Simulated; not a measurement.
Output of an unnamed-code run (abridged):

```
WARN the atoms were moved onto the symmetric positions of the space group found under crystal.symmetry.tolerance 1.0e-5 (fractional …
WARN dft: RAYON_NUM_THREADS=1 ignored (pool sized by the plan → 1); use --threads N
Pseudopotentials: kind: paw
Pseudopotential: C, paw, valence charge 4
Pseudopotential: Co, paw, valence charge 17
Crystal: 4 atoms, lattice volume = 43.526 Å³
Basis set: ecut = 420 eV, 869 PW (Γ), exchange–correlation on 54×54×54 points (8 copies of the dense FFT grid, shifted against one another)
Bands: 39, of which v1, the nominal top of the filled ones, is band 28 counted from 1 (27 counted from 0)
Symmetry: 48 space group operations
Space group: Fm-3m (ITA 225), of the structure as read, at distance tolerance 3.5e-5 Å
Magnetic group: BNS 225.116 (UNI 1618), of the structure as read, at distance tolerance 3.5e-5 Å
k-points: 20 of 343
PAW frozen core: C, regenerated for the run's functional, and the local potential with it
PAW frozen core: Co, regenerated for the run's functional, and the local potential with it
Initial density: superposition of atomic densities (chi_scale 0.1, normalization cell, long waves kept (reshape's long-wave potential 0.00 eV rms))
Starting moments: Σ|m| = 9 μB on 3 of 4 sites
Initial wavefunctions: pseudopotential atomic-orbital guess
Eigensolver: davidson
Functional: x = pbesol(κ = 0.804, μ = 0.12345679012345678), c = pbesol(β = 0.046)
iter 1 solved again at ethr=1.49e-3 eV; its pass at ethr=3.10e-3 eV (dr2=8.20e-1 eV) is discarded
SCF iter   1: F=—  HF=-15519.086066 eV  |F-HF|=—  |Δ(HF+E_count)|=         —  Δρ=1.12e-1 (↑1.12e-1 ↓9.04e-2)  dr2=8.22e-1  dr2_m=3.94e0  M=5.697 μB ∫|m|=5.838 μB  β_m=0.30  ethr=1.49e-3  ⟨swp⟩=1.0  Hψ=7182  notcnv=0
Mixer restart at iter 1: flushing history
all-band conjugate gradients solve this SCF's bands
preconditioner: auto → Kerker (q_TF=auto, 2.837 Å⁻¹)
spin=Collinear: Kerker preconditioning applied to the charge; magnetization (m = ρ↑ − ρ↓) channel mixes plain (no charge-response kernel on spin).
SCF iter   2: F=—  HF=-15519.544296 eV  |F-HF|=—  |Δ(HF+E_count)|=   4.58e-1  Δρ=8.41e-2 (↑7.53e-2 ↓8.41e-2)  dr2=5.45e-1  dr2_m=2.45e0  M=5.477 μB ∫|m|=5.636 μB  β_m=0.65  ethr=1.49e-3  ⟨swp⟩=2.0  Hψ=2004  notcnv=0
   [... lines left out ...]
SCF iter  16: F=—  HF=-15521.340240 eV  |F-HF|=—  |Δ(HF+E_count)|=   1.67e-7  S|Δr|=    0.00e0  Δρ=1.59e-4 (↑3.84e-5 ↓1.59e-4)  dr2=1.22e-5  dr2_m=1.76e-6  M=4.896 μB ∫|m|=5.135 μB  β_m=0.83  ethr=8.63e-9  ⟨swp⟩=1.0  Hψ=1418  notcnv=0  defer=142
SCF iter  17: F=—  HF=-15521.340239 eV  |F-HF|=—  |Δ(HF+E_count)|=   4.49e-7  S|Δr|=    0.00e0  Δρ=2.12e-5 (↑1.37e-5 ↓2.12e-5)  dr2=2.66e-7  dr2_m=3.45e-8  M=4.897 μB ∫|m|=5.135 μB  β_m=0.85  ethr=8.63e-9  ⟨swp⟩=1.1  Hψ=1442  notcnv=0  defer=142
SCF iter  18: F=—  HF=-15521.340239 eV  |F-HF|=—  |Δ(HF+E_count)|=   4.78e-9  S|Δr|=    0.00e0  Δρ=2.72e-5 (↑1.01e-5 ↓2.72e-5)  dr2=4.48e-7  dr2_m=3.83e-8  M=4.897 μB ∫|m|=5.136 μB  β_m=0.85  ethr=4.84e-10  ⟨swp⟩=2.1  Hψ=1844  notcnv=0  defer=142
SCF iter  19: F=-15521.340239 eV  HF=-15521.340239 eV  |F-HF|=2.73e-9  |Δ(HF+E_count)|=   1.84e-8  S|Δr|=    0.00e0  Δρ=3.57e-6 (↑7.18e-7 ↓3.57e-6)  dr2=4.45e-9  dr2_m=1.26e-9  M=4.897 μB ∫|m|=5.135 μB  ethr=1.82e-10  ⟨swp⟩=6.3  Hψ=5670  notcnv=0
SCF 1 converged in 19 iterations: F = -15521.340239 eV  dr2 = 4.45e-9
Stability not checked (fill_not_monotonic)
SCF converged after 19 iterations
Magnetization: 4.8968 μB (29.9484 up, 25.0516 down)
Absolute magnetization: 5.1358 μB (∫|ρ↑−ρ↓|, with the PAW one-centre terms)
Spin contamination: 0.0660 ħ² per cell (⟨S²⟩ above its minimum at these occupations)
Per-site moments (μB) at R_I (Å): [(0.06997731468788757, 0.9973839530000639), (1.7856256673177908, 0.9973839530000636), (1.5637644726416962, 0.9973839530000639), (1.5637644726416962, 0.9973839530000636)]
Free energy (F): -15521.340239 eV
Harris-Foulkes:  -15521.340239 eV  (|F-HF|=2.73e-9)
Internal energy: -15521.340790 eV  (E = F + TS)
E sigma→0 (E₀):  -15521.340377 eV
Entropy (-TS):   0.000550 eV (0.138 meV/atom)
Fermi energy:    15.496532 eV
--- Per-component energies (eV) ---
  E_band       = -860.019194
  E_kinetic    = 1428.543141
  E_local      = -9635.059623  (includes V_loc(G=0)·N_el)
  E_nonlocal   = 1405.372413
  E_hartree    = 4038.814090
  E_xc         = -513.082175
  E_vxc        = -662.464425  (∫ρ·V_xc dr)
  E_paw        = -4546.712367  (= ΣΔE_a)
  E_vpaw       = -1474.041420  (= ΣTr[D̂ρ^β])
  E_aug_tail   = 0.000175  (compensation charges beyond the density's cutoff)
  E_ewald      = -7699.802802
  E_core_change = 0.586358  (= ΣΔE_core)
  E_smearing   = 0.000550  (= −TS)
  E_closure    = 0.000000  (closes the sum)
  Σ components = -15521.340239   (vs F -15521.340239, Δ=0.00e0)
--- Forces (eV/Å), atoms counted from 1 ---
  atom   1  C     -0.00000000     0.00000000    -0.00000000
   [... zero for the other atoms too ...]
  max |Σ_I F_I| component: 2.78e-17 eV/Å
--- Stress (GPa, compression-positive) ---
      -29.441110       0.000000      -0.000000
        0.000000     -29.441110      -0.000000
        0.000000       0.000000     -29.441110
  P = ⅓ Tr σ = -29.4411 GPa (-294.411 kbar)
  The stress holds the Pulay correction. Without it, at fixed plane waves, as pw.x and ABINIT print it: P = -29.6777 GPa
--- Band table (eV; the first three rows and the last of 40) ---
  k-point 0 ↑: bands = ["-80.4304", "-80.2005", "-80.1952", "-43.8669", "-43.8669", "-43.8669", "-43.6326", "-43.6326", "-43.6326", "-43.5659", "-43.5659", "-43.5659", "3.2593", "10.9266", "10.9266", "10.9266", "11.1224", "11.1224", "12.1576", [...]
  k-point 1 ↑: bands = ["-80.4295", "-80.2008", "-80.1957", "-43.8693", "-43.8693", "-43.8674", "-43.6291", "-43.6291", "-43.6244", "-43.5742", "-43.5671", "-43.5671", "3.4721", "10.4778", "10.7695", "10.7695", "11.4463", "11.4463", "12.1154", [...]
  k-point 2 ↑: bands = ["-80.4275", "-80.2011", "-80.1972", "-43.8744", "-43.8744", "-43.8665", "-43.6209", "-43.6209", "-43.6072", "-43.5933", "-43.5702", "-43.5702", "4.0310", "9.5897", "10.7097", "10.7097", "11.8113", "11.8113", "11.9358", [...]
  k-point 19 ↓: bands = ["-78.3388", "-78.3386", "-78.3006", "-41.9228", "-41.8877", "-41.8605", "-41.8219", "-41.7715", "-41.7669", "-41.6967", "-41.6860", "-41.6678", "5.1760", "10.1239", "10.2185", "11.4820", "12.4756", "13.3663", "13.4885", [...]
```

The structure:

```
CELL_PARAMETERS angstrom
      0.00000     2.79195     2.79195
      2.79195     0.00000     2.79195
      2.79195     2.79195     0.00000
ATOMIC_POSITIONS crystal
  C  0.00000 0.00000 0.00000
  Co 0.50000 0.50000 0.50000
  Co 0.25000 0.25000 0.25000
  Co 0.75000 0.75000 0.75000
```
Moments meant for the start (each program seeds them in its own way; μB, in the order of the atoms C Co Co Co): 0.0 3.0 3.0 3.0.

Problem. What input produced this log?

Solution. Other spellings and defaults could give the same log, and not every line can be read from it. The input that was run (DFT, PBEsol, plane waves, default PAW files made with PBE):

Input for the unnamed code:
```yaml
crystal:
  lattice:
    - [0.000000, 2.791951, 2.791951]
    - [2.791951, 0.000000, 2.791951]
    - [2.791951, 2.791951, 0.000000]
  atoms:
    - { symbol: C, position_ang: [0.000000, 0.000000, 0.000000] }
    - { symbol: Co, position_ang: [2.791951, 2.791951, 2.791951], spin: 3.0 }
    - { symbol: Co, position_ang: [1.395976, 1.395976, 1.395976], spin: 3.0 }
    - { symbol: Co, position_ang: [4.187926, 4.187926, 4.187926], spin: 3.0 }
basis:
  ecutwfc: 420.0 eV
kpoints:
  mp_grid: { grid: [7, 7, 7] }
hamiltonian:
  xc: pbesol
  pseudopotentials: { kind: paw }
magnetization:
  spin_polarized: true
scf:
  occupations: { method: methfessel_paxton, width: 0.1 eV }
output:
  forces: true
  eigenvalues: true
  stress: true
```

The starting cell was generated: these elements placed on a structure prototype, without a prior relaxation; it need not be a known phase or ordering of this composition. Its lattice was rescaled by a random factor within 2.5 % of one. The magnetic order is the one reached from the typed start; others were not searched systematically. With a pressure of about -29 GPa the cell is away from its equilibrium volume at this level. The unnamed code's pressure includes its estimate of the finite-basis (Pulay) stress.

The unnamed code is a first-principles code.
